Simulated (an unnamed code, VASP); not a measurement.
## PbO (Litharge): VASP beside the unnamed code

Wanted: the spread between two codes on one cell, functional and k mesh.

Calculated with the unnamed code; plane waves, with VASP 6.6.1 beside it; band structure at PBE-EpsX.

The database entry behind the starting cell differs from later determinations by our own check (an axis about 0.4 % long against later determinations), so it need not match the best structure at ambient conditions.

## (1) The structure

It takes space group P4/nmm (No. 129, tetragonal). Conventional cell: a = 3.990 Å, b = 3.990 Å, c = 5.010 Å, α = 90.00°, β = 90.00°, γ = 90.00°. Nearest to Pb lie 4 O at 2.33 Å. Nearest to O lie 4 Pb at 2.33 Å. Farther neighbours and most contacts between anions are not listed.

As a file:

```xyz
4
Lattice="3.9900 0.0000 0.0000 0.0000 3.9900 0.0000 0.0000 0.0000 5.0100" Properties=species:S:1:pos:R:3 pbc="T T T"
Pb    0.0000    1.9950    1.2024
Pb    1.9950    0.0000    3.8076
O     0.0000    0.0000    0.0000
O     1.9950    1.9950    0.0000
```

## (2) VASP: band structure, PBE-EpsX

Levels along a path test the potential and the projectors away from the mesh points.

Lines of VASP's logs that name or quote its potential files are left out.

The input, INCAR:

```
SYSTEM = PbO
PREC = Accurate
ENCUT = 520
EDIFF = 1E-06
NELM = 100
ISMEAR = 0
SIGMA = 0.02
LREAL = .FALSE.
ALGO = Normal
LHFCALC = .TRUE.
AEXX = 0.15
GGA = PE
LASPH = .TRUE.
NBANDS = 26
PRECFOCK = Fast
HFRCUT = -1
LORBIT = 11
LWAVE = .FALSE.
LCHARG = .FALSE.
KPAR = 4
```

The input, POSCAR:

```
PbO
1.0
    3.9900000000      0.0000000000      0.0000000000
    0.0000000000      3.9900000000      0.0000000000
    0.0000000000      0.0000000000      5.0100000000
Pb O
2 2
Direct
    0.0000000000      0.5000000000      0.2400000000
    0.5000000000      0.0000000000      0.7600000000
    0.0000000000      0.0000000000      0.0000000000
    0.5000000000      0.5000000000      0.0000000000
```

The input, KPOINTS:

```
Automatic mesh
0
Gamma
4 4 3
0 0 0
```

The input, KPOINTS_OPT:

```
Line mode
6
Line-mode
Reciprocal
  0.00000000   0.00000000   0.00000000 GAMMA
  0.00000000   0.50000000   0.00000000 X

  0.00000000   0.50000000   0.00000000 X
  0.50000000   0.50000000   0.00000000 M

  0.50000000   0.50000000   0.00000000 M
  0.00000000   0.00000000   0.00000000 GAMMA

  0.00000000   0.00000000   0.00000000 GAMMA
  0.00000000   0.00000000   0.50000000 Z

  0.00000000   0.00000000   0.50000000 Z
  0.00000000   0.50000000   0.50000000 R

  0.00000000   0.50000000   0.50000000 R
  0.50000000   0.50000000   0.50000000 A

  0.50000000   0.50000000   0.50000000 A
  0.00000000   0.00000000   0.50000000 Z

  0.00000000   0.50000000   0.00000000 X
  0.00000000   0.50000000   0.50000000 R

  0.50000000   0.50000000   0.00000000 M
  0.50000000   0.50000000   0.50000000 A
```

Potentials, in the order of the species: Pb_d and O (PBE family, release 64).

On the command line:

```bash
$ mpirun -np 8 vasp_std
```

Numbers of over 12 decimals in the logs are rounded to 6 here.

What it wrote:

```text
[banner, memory and clock lines left out]
running    8 mpi-ranks, on    1 nodes
 distrk:  each k-point on    2 cores,    4 groups
 distr:  one band on    1 cores,    2 groups

 POSCAR found type information on POSCAR PbO
 POSCAR found :  2 types and       4 ions
|                                                                             |
|           W    W    AA    RRRRR   N    N  II  N    N   GGGG   !!!           |
|           W    W   A  A   R    R  NN   N  II  NN   N  G    G  !!!           |
|           W    W  A    A  R    R  N N  N  II  N N  N  G       !!!           |
|           W WW W  AAAAAA  RRRRR   N  N N  II  N  N N  G  GGG   !            |
|           WW  WW  A    A  R   R   N   NN  II  N   NN  G    G                |
|           W    W  A    A  R    R  N    N  II  N    N   GGGG   !!!           |
|                                                                             |
|     For optimal performance we recommend to set                             |
|       NCORE = 2 up to number-of-cores-per-socket                            |
|     NCORE specifies how many cores store one orbital (NPAR=cpu/NCORE).      |
|     This setting can greatly improve the performance of VASP for DFT.       |
|     The default, NCORE=1 might be grossly inefficient on modern             |
|     multi-core architectures or massively parallel machines. Do your        |
|     Unfortunately you need to use the default for GW and RPA                |
|     calculations (for HF NCORE is supported but not extensively tested      |
|     yet).                                                                   |
|                                                                             |

 LDA part: xc-table for (Slater+PW92), standard interpolation
 found WAVECAR, reading the header
 POSCAR, INCAR and KPOINTS ok, starting setup
 FFT: planning ... GRIDC
 FFT: planning ... GRID_SOFT
 FFT: planning ... GRID
 HFRCUT set to (new)   9.704624
 reading WAVECAR
 the WAVECAR file was read successfully
 initial charge from wavefunction
 entering main loop
       N       E                     dE             d eps       ncg     rms          rms(c)
DAV:   1    -0.256575178240E+02   -0.25658E+02   -0.38241E-01   798   0.639E+00    0.551E-01
DAV:   2    -0.256584432424E+02   -0.92542E-03   -0.53293E-02   818   0.153E+00    0.306E-01
DAV:   3    -0.256586896953E+02   -0.24645E-03   -0.85756E-03   930   0.585E-01    0.234E-01
DAV:   4    -0.256582951644E+02    0.39453E-03   -0.68384E-04   910   0.302E-01    0.116E-01
DAV:   5    -0.256582371665E+02    0.57998E-04   -0.27258E-04   682   0.114E-01    0.584E-02
DAV:   6    -0.256582105195E+02    0.26647E-04   -0.36513E-05   938   0.668E-02    0.360E-02
DAV:   7    -0.256582090099E+02    0.15096E-05   -0.14499E-05   784   0.298E-02    0.228E-02
DAV:   8    -0.256582096224E+02   -0.61251E-06   -0.35286E-06   590   0.167E-02
   1 F= -.25658210E+02 E0= -.25658210E+02  d E =-.110362E-15
 Start KPOINTS_OPT (optional k-point list driver)
k-point batch [1-12\54]
       N       E                     dE             ncg
DAV:   1     0.270437933106E+04   -0.71574E+04      624
DAV:   2    -0.268919023251E+04   -0.53936E+04      630
DAV:   3    -0.343148516040E+04   -0.74229E+03      792
DAV:   4    -0.348388588924E+04   -0.52401E+02      722
DAV:   5    -0.348549480355E+04   -0.16089E+01      896
DAV:   6    -0.348554931618E+04   -0.54513E-01      832
DAV:   7    -0.348555200232E+04   -0.26861E-02      920
DAV:   8    -0.348555208111E+04   -0.78789E-04      808
DAV:   9    -0.348555208169E+04   -0.57868E-06      624
[...]
k-point batch [49-54\54]
       N       E                     dE             ncg
DAV:   1     0.825302406857E+04   -0.72311E+04      312
DAV:   2     0.559514910878E+04   -0.26579E+04      324
DAV:   3     0.525028483590E+04   -0.34486E+03      370
DAV:   4     0.522168684459E+04   -0.28598E+02      384
DAV:   5     0.522060427492E+04   -0.10826E+01      426
DAV:   6     0.522057173779E+04   -0.32537E-01      400
DAV:   7     0.522057070935E+04   -0.10284E-02      410
DAV:   8     0.522057068791E+04   -0.21432E-04      380
DAV:   9     0.522057068764E+04   -0.27770E-06      250
```

Hardware: 8 MPI ranks of AMD EPYC 7R43 (Zen 3), shared host.

From OUTCAR (step 2):

```text
ion  position               nearest neighbor table
   1  0.000  0.500  0.240-   3 2.33   4 2.33   3 2.33   4 2.33   2 3.71   2 3.71   2 3.71   2 3.71
                             2 3.84   2 3.84   2 3.84   2 3.84
   2  0.500  0.000  0.760-   3 2.33   4 2.33   4 2.33   3 2.33   1 3.71   1 3.71   1 3.71   1 3.71
                             1 3.84   1 3.84   1 3.84   1 3.84
   3  0.000  0.000  0.000-   1 2.33   2 2.33   1 2.33   2 2.33
   4  0.500  0.500  0.000-   1 2.33   2 2.33   2 2.33   1 2.33

  LATTYP: Found a simple tetragonal cell.
 ALAT       =     3.9900000000
 C/A-ratio  =     1.2556390977

 Subroutine GETGRP returns: Found 16 space group operations
 (whereof  8 operations were pure point group operations)

The static configuration has the point symmetry D_2d.
 The point group associated with its full space group is D_4h.

 Found     12 irreducible k-points:

   k-points           NKPTS =     12   k-points in BZ     NKDIM =     48   number of bands    NBANDS=     26

   dimension x,y,z NGX =    30 NGY =   30 NGZ =   40
   dimension x,y,z NGXF=    60 NGYF=   60 NGZF=   80

   ENCUT  =  520.0 eV  38.22 Ry    6.18 a.u.   7.42  7.42  9.32*2*pi/ulx,y,z

   NELECT =      40.0000    total number of electrons

 k-points in reciprocal lattice and weights: Automatic mesh
   0.00000000  0.00000000  0.00000000       0.021
   0.25000000  0.00000000  0.00000000       0.083
   0.50000000  0.00000000  0.00000000       0.042
   0.25000000  0.25000000  0.00000000       0.083
   0.50000000  0.25000000  0.00000000       0.083
   0.50000000  0.50000000  0.00000000       0.021
   0.00000000  0.00000000  0.33333333       0.042
   0.25000000  0.00000000  0.33333333       0.167
   0.50000000  0.00000000  0.33333333       0.083
   0.25000000  0.25000000  0.33333333       0.167
   0.50000000  0.25000000  0.33333333       0.167
   0.50000000  0.50000000  0.33333333       0.042

  exchange ACFDT corr.  =         0.00000000  see jH, gK, PRB 81, 115126

 average (electrostatic) potential at core
       1 -87.6264       2 -87.6264       3 -65.2963       4 -65.2963

 E-fermi :   4.6835

 k-point     1 :       0.0000    0.0000    0.0000
  band No.  band energies     occupation
    ...
     16      -0.0375      2.00000
     17       2.5934      2.00000
     18       2.6880      2.00000
     19       2.6880      2.00000
     20       4.5770      2.00000
     21       7.8890      0.00000
     22      11.1099      0.00000
     23      11.1099      0.00000
     24      11.1619      0.00000
     25      12.2723      0.00000
    ...

 k-point     2 :       0.2500    0.0000    0.0000
  band No.  band energies     occupation
    ...
     16       0.3393      2.00000
     17       1.8219      2.00000
     18       2.2555      2.00000
     19       2.3903      2.00000
     20       4.3065      2.00000
     21       9.0178      0.00000
     22       9.0843      0.00000
     23      11.1398      0.00000
     24      11.4582      0.00000
     25      12.1015      0.00000
    ...

 k-point     3 :       0.5000    0.0000    0.0000
  band No.  band energies     occupation
    ...
     16       1.0807      2.00000
     17       1.2724      2.00000
     18       1.2724      2.00000
     19       2.7427      2.00000
     20       2.7427      2.00000
     21       8.8685      0.00000
     22       8.8685      0.00000
     23      12.2708      0.00000
     24      12.2708      0.00000
     25      12.3295      0.00000
    ...

  energy-cutoff  :      520.00
  volume of cell :       79.76
      direct lattice vectors                 reciprocal lattice vectors
     3.990000000  0.000000000  0.000000000     0.250626566  0.000000000  0.000000000
     0.000000000  3.990000000  0.000000000     0.000000000  0.250626566  0.000000000
     0.000000000  0.000000000  5.010000000     0.000000000  0.000000000  0.199600798

 POSITION                                       TOTAL-FORCE (eV/Angst)
 -----------------------------------------------------------------------------------
      0.00000      1.99500      1.20240        -0.000000     -0.000000     -0.351749
      1.99500      0.00000      3.80760         0.000000     -0.000000      0.351749
      0.00000      0.00000      0.00000        -0.000000      0.000000      0.000000
      1.99500      1.99500      0.00000         0.000000     -0.000000      0.000000
 -----------------------------------------------------------------------------------
    total drift:                                0.000004      0.000004     -0.000001

  FREE ENERGIE OF THE ION-ELECTRON SYSTEM (eV)
  ---------------------------------------------------
  free  energy   TOTEN  =       -25.6582096224 eV

  energy  without entropy=      -25.6582096224  energy(sigma->0) =      -25.65820962

 total charge
# of ion       s       p       d       tot
------------------------------------------
    1        1.384   0.606   9.880  11.870
    2        1.384   0.606   9.880  11.870
    3        1.579   3.409   0.000   4.988
    4        1.579   3.409   0.000   4.988
--------------------------------------------------
tot          5.926   8.031  19.760  33.716

[... 3 further parts left out ...]
```

Spin-orbit coupling is off here; with elements this heavy it splits and shifts levels by tenths of an eV or more.

[end of part 1 of 2]

[Lines on the potential files, build, host, timing and source positions are cut from VASP's logs without a mark.]

[Logs are printed without paths, hosts, clocks, repeated set-up lines and the standing remarks that a program may print on its own settings, such as how far it seeks lower states.]

[Hosts, paths, dates, database ids (printed as entryN), source tags and the programs' standing remarks are cut or masked in the printed files.]
